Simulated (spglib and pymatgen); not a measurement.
Space group Pnma (No. 62); a = 6.1744 Å, b = 8.6014 Å, c = 6.0043 Å, α = β = γ = 90.00°

```csv
atom,site,symmetry,x,y,z
Sr,4c,.m.,0.0481,0.7500,0.4873
Ce,4a,-1,0.0000,0.0000,0.0000
O,4c,.m.,0.0457,0.2500,0.1078
O,8d,1,0.2007,0.0576,0.7002
```

All Sr atoms are moved by 0.15 Å along [110], the rest is kept.

What space group results, and how do the sites split?

Monoclinic, point group m (order 2, from 8), Pearson symbol mP20. Sites in one of the equivalent settings:

Space group Pc (No. 7); a = 8.6014 Å, b = 6.0043 Å, c = 6.1744 Å, α = β = γ = 90.00°

```json
[
 {"atom": "Sr", "site": "2a", "symmetry": "1", "x": "0.2642", "y": "0.7373", "z": "0.4661"},
 {"atom": "Sr", "site": "2a", "symmetry": "1", "x": "0.7642", "y": "0.2373", "z": "0.0622"},
 {"atom": "Ce", "site": "2a", "symmetry": "1", "x": "0.5000", "y": "0.2500", "z": "0.5000"},
 {"atom": "Ce", "site": "2a", "symmetry": "1", "x": "0.0000", "y": "0.7500", "z": "0.0000"},
 {"atom": "O", "site": "2a", "symmetry": "1", "x": "0.2500", "y": "0.1422", "z": "0.5457"},
 {"atom": "O", "site": "2a", "symmetry": "1", "x": "0.7500", "y": "0.3578", "z": "0.4543"},
 {"atom": "O", "site": "2a", "symmetry": "1", "x": "0.5576", "y": "0.0498", "z": "0.7993"},
 {"atom": "O", "site": "2a", "symmetry": "1", "x": "0.4424", "y": "0.4502", "z": "0.2007"},
 {"atom": "O", "site": "2a", "symmetry": "1", "x": "0.9424", "y": "0.0498", "z": "0.7993"},
 {"atom": "O", "site": "2a", "symmetry": "1", "x": "0.0576", "y": "0.4502", "z": "0.2007"}
]
```

Coordinates from mp-22428 of the Materials Project (computed, not measured). Worked out with spglib and pymatgen to 0.01 Å.
